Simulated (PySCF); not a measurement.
Gas-phase reaction: 2 H2CSiH2 + CH3 ⇌ (CH3)2Si + CH3SiH2

Energies from PySCF, thermal terms from the rigid-rotor harmonic-oscillator model, ideal gas at 1 bar. † marks an energy on the PBE0/def2-TZVP geometry and frequencies. Open shells (unrestricted): CH3 (multiplicity 2), CH3SiH2 (multiplicity 2); the rest are closed-shell singlets. B3LYP is the form with VWN-RPA correlation. H2CSiH2, (CH3)2Si, CH3SiH2: computed as isolated molecules; such fragments, hydroxides, amides, oligomers or adducts are transient or little studied in the gas.

HF/def2-TZVP† gives ΔH°(298 K) = -233 kJ.

Question: What do ωB97X-V/def2-TZVP†, PBE/def2-TZVP†, B3LYP/def2-TZVP† give?

Answer: ωB97X-V/def2-TZVP†: -265 kJ; PBE/def2-TZVP†: -248 kJ; B3LYP/def2-TZVP†: -228 kJ. For scale, ΔH°(298 K) is -233 kJ at this level, -259 kJ at ωB97M-V/def2-TZVP†, and runs from -292 to -208 kJ over the 20 levels computed.
